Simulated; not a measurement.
Candidate structures and what became of them. [CH3Cl2Si]+. Multiplicity 1 throughout.

Start A:

```xyz
7

C     -0.8816    -0.2131    -0.0047
Si     0.9455     0.2107     0.0092
Cl     2.1399    -0.5417     1.3522
Cl     1.6457     1.4204    -1.3463
H     -1.3648     0.0849     0.9290
H     -1.0747    -1.2810    -0.1400
H     -1.4100     0.3196    -0.7993
```
Charge +1, spin multiplicity 1.

Calculation: PBE0/def2-TZVP, restricted as run.

```csv
,start,first stationary point,final structure,point group; torsions H5-C1-Si2-Cl3 (°),ΔE (kcal/mol)
A,torsions set: H5-C1-Si2-Cl3 = 60 deg,very flat minimum,same bonds,Cs; 58,0.0
B,torsions set: H5-C1-Si2-Cl3 = 120 deg,very flat minimum,same bonds,Cs; 120,0.0
C,flat 2D drawing taken as the geometry,first-order saddle (C2v; mode on H; against the end: C–Si 1.74 against 1.81 Å; sorted bond angles differing by up to 70°),same bonds,Cs; 89,0.0
D,torsions set: H5-C1-Si2-Cl3 = 90 deg,very flat minimum,same bonds,Cs; 89,0.0
E,torsions set: H5-C1-Si2-Cl3 = 0 deg,very flat minimum,same bonds,Cs; -1,0.0
F,torsions set: H5-C1-Si2-Cl3 = 180 deg,very flat minimum,same bonds,Cs; 179,0.0
```

A symmetric start tends to keep its symmetry and may stop on a saddle point; such points were followed down their imaginary modes. ΔE is the electronic energy of the final structure above the lowest one found. Bonds are judged by distance (1.2 times the sum of covalent radii, 1.32 for bridging hydrogen, 1.5 where pieces are held stiffly; atoms across a flat four-ring of two O, N, S or halogen bridges, and doubly bridged s-block atoms, are not joined). A few starts can't show that the lowest structure is among them.
